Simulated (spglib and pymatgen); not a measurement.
A powder of Rb₂Te(WO₄)₃ is hexagonal.

Simulated powder pattern, Cu Kα, λ = 1.54184 Å (kinematic, ideal powder, no thermal factors, no anomalous dispersion; the 18 strongest lines at most, above 1 %, up to 2θ = 90°):

```tsv
2θ (°)	I/Imax (%)
13.78	21
14.17	40
15.50	28
25.48	35
27.76	13
27.96	71
28.57	28
28.68	100
31.30	26
31.85	12
35.27	12
44.71	22
46.00	33
49.10	34
52.34	15
57.79	22
57.85	16
79.23	11
```

Task: Index the lines and give the lattice centring and cell parameters.

Result: Centring P, a = b = 7.4221 Å, c = 12.4974 Å, α = β = 90.00°, γ = 120.00°. Lines: 13.78° (1 0 -1 0), 14.17° (0002), 15.50° (1 0 -1 1), 25.48° (1 0 -1 3), 27.76° (2 0 -2 0), 27.96° (1 1 -2 2), 28.57° (0004), 28.68° (2 0 -2 1), 31.30° (2 0 -2 2), 31.85° (1 0 -1 4), 35.27° (2 0 -2 3), 44.71° (3 0 -3 2), 46.00° (2 0 -2 5), 49.10° (2 2 -4 0), 52.34° (2 0 -2 6), 57.79° (2 2 -4 4), 57.85° (4 0 -4 1), 79.23° (4 2 -6 1). The structure behind the pattern has space group P6₃mc (No. 186); the lines alone need not fix it.

Structure: Materials Project mp-567014, relaxed with DFT. Analysis: spglib and pymatgen, 0.01 Å.
